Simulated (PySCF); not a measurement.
A structure optimised at ωB97X-D3(BJ)/def2-SVP, used in a PySCF frequency run:

```xyz
12

C     -0.3661     2.6817     0.0000
C      0.5856     1.7390     0.0000
B      0.2423     0.2260     0.0000
O     -1.0417    -0.2996     0.0000
C     -0.8831    -1.6649     0.0000
C      0.4229    -1.9667     0.0000
O      1.1641    -0.8084     0.0000
H     -1.4288     2.4125     0.0000
H     -0.1307     3.7523     0.0000
H      1.6387     2.0452     0.0000
H     -1.7733    -2.2911     0.0000
H      0.9484    -2.9198     0.0000
```

**Question.** Write its SMILES, formula and point group.

**Answer.** C=CB1OC=CO1, C4H5BO2, Cs

**Question.** What are its rotational constants (standard atomic weights)?

**Answer.** 7.6843, 1.9977, 1.5855 GHz
